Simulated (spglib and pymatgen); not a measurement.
The cell below is in an arbitrary setting: basis, origin, orientation and order of atoms are not standard.

```
CELL_PARAMETERS angstrom
      1.50011     3.74593    -3.33032
      2.43247     0.20840    -2.77963
     -1.69453    -4.60013    -1.82777
ATOMIC_POSITIONS crystal
  Al 0.28581 0.95595 0.23668
  Fe 0.78581 0.95595 0.23668
  Fe 0.28581 0.95595 0.73668
  Fe 0.78581 0.95595 0.73668
  H  0.28581 0.45595 0.73668
```

Task: Determine the space group and list the independent atoms.

Result: Cubic, point group m-3m, Pearson symbol cP5, anti-perovskite structure; the primitive cell holds 5 atoms. Sites, in one of the equivalent choices of origin:

Space group Pm-3m (No. 221); a = 3.6995 Å, b = 3.6995 Å, c = 3.6995 Å, α = 90.00°, β = 90.00°, γ = 90.00°

```
atom  site  symmetry       x       y       z
----  ----  --------  ------  ------  ------
Al      1b      m-3m  0.5000  0.5000  0.5000
Fe      3d    4/mm.m  0.0000  0.0000  0.5000
H       1a      m-3m  0.0000  0.0000  0.0000
```

Coordinates from mp-1206123 of the Materials Project (computed, not measured). (spglib and pymatgen; tolerance 0.01 Å.)
